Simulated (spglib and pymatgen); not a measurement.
Simulated powder pattern, Fe Kα, λ = 1.93735 Å (kinematic, ideal powder, no thermal factors, no anomalous dispersion; the 14 strongest lines at most, above 1 %, up to 2θ = 90°):

| 2θ (°) | I/Imax (%) |
|---|---|
| 19.53 | 56 |
| 28.71 | 10 |
| 31.10 | 100 |
| 31.97 | 69 |
| 34.96 | 42 |
| 42.84 | 18 |
| 49.68 | 10 |
| 53.88 | 10 |
| 57.32 | 57 |
| 59.46 | 20 |
| 67.16 | 10 |
| 80.44 | 15 |
| 85.42 | 13 |
| 87.24 | 18 |

Q: Pick the candidate that matches the pattern.
A) Cs2VF6, Cmcm (No. 63), a = 6.1796 Å, b = 14.6041 Å, c = 7.2378 Å, α = β = γ = 90.00°
B) VOF3, P-42₁m (No. 113), a = b = 8.0787 Å, c = 3.9066 Å, α = β = γ = 90.00°
C) VBiO4, Pbcn (No. 60), a = 5.1089 Å, b = 12.0557 Å, c = 5.3716 Å, α = β = γ = 90.00°
D) V4Ag2O11, C2/m (No. 12), a = 15.2260 Å, b = 3.5581 Å, c = 9.4077 Å, α = γ = 90.00°, β = 127.10°

A: B, VOF3, P-42₁m (No. 113), a = b = 8.0787 Å, c = 3.9066 Å, α = β = γ = 90.00°

Other candidates: VBiO4, DFT-relaxed, Materials Project mp-540864; Cs2VF6, DFT-relaxed, Materials Project mp-27239; V4Ag2O11, DFT-relaxed, Materials Project mp-19402.

Structure: Materials Project mp-764274, relaxed with DFT. Worked out with spglib and pymatgen to 0.01 Å.
